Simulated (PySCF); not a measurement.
C₂Br₂ClF, SMILES C(Br)(=C(F)Cl)Br. The structure is a stationary point at PBE0-D3(BJ)/def2-SVP. This is a generated structure with no PubChem entry under its InChIKey; it may be hypothetical.

The numbers are results of PBE0-D3(BJ)/def2-SVP run with PySCF, not measurements.

Harmonic wavenumbers (cm⁻¹): 107, 141, 174, 285, 291, 367, 479, 572, 820, 933, 1245, 1721. Rotational constants (GHz): 1.282, 0.9322, 0.5397; symmetry number 1.

Problem. Work out the zero-point energy and the ideal-gas rigid-rotor harmonic-oscillator thermochemistry at 298.15 K and 1 atm.

Solution. ZPE = ½ Σ hcν = ½ × 7136 cm⁻¹ = 10.20 kcal/mol. H − E(el) = 14.92 kcal/mol. Entropy in cal/(mol K): translation 42.31, rotation 30.59, vibration 14.13, total 87.03. G − E(el) = -11.02 kcal/mol. Cp = 22.28 cal/(mol K). Modes under 150 cm⁻¹ make the vibrational entropy uncertain.
